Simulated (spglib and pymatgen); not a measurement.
**Dy₂Co₇B₃ in P6/mmm**

Space group P6/mmm (No. 191); a = b = 5.013 Å, c = 12.799 Å, α = β = 90.00°, γ = 120.00°

```
atom  site  symmetry       x       y       z
----  ----  --------  ------  ------  ------
Dy      2e       6mm  0.0000  0.0000  0.2605
Dy      1b     6/mmm  0.0000  0.0000  0.5000
Dy      1a     6/mmm  0.0000  0.0000  0.0000
Co      6i       2mm  0.5000  0.5000  0.3839
Co      6i       2mm  0.5000  0.5000  0.1542
Co      2c      -6m2  0.3333  0.6667  0.0000
B       4h       3m.  0.3333  0.6667  0.2680
B       2d      -6m2  0.3333  0.6667  0.5000
```

All B atoms are moved by 0.15 Å along [110], the rest is kept.

Problem. Which space group has the crystal after this change?

Solution. Orthorhombic, point group mm2 (order 4, from 24), Pearson symbol oS48. Sites in one of the equivalent settings:

Space group Amm2 (No. 38); a = 12.799 Å, b = 8.683 Å, c = 5.013 Å, α = β = γ = 90.00°

```
atom  site  symmetry       x       y       z
----  ----  --------  ------  ------  ------
Dy      4c       .m.  0.2605  0.0000  0.0000
Dy      2b       mm2  0.5000  0.5000  0.5000
Dy      2a       mm2  0.0000  0.0000  0.0000
Co      8f         1  0.3839  0.2500  0.2500
Co      4c       .m.  0.3839  0.0000  0.5000
Co      8f         1  0.1542  0.2500  0.2500
Co      4c       .m.  0.1542  0.0000  0.5000
Co      4d       m..  0.0000  0.3333  0.0000
B       8f         1  0.2680  0.3333  0.0299
B       4e       m..  0.5000  0.3333  0.0299
```

Coordinates from mp-569158 of the Materials Project (computed, not measured). (spglib and pymatgen; tolerance 0.01 Å.)
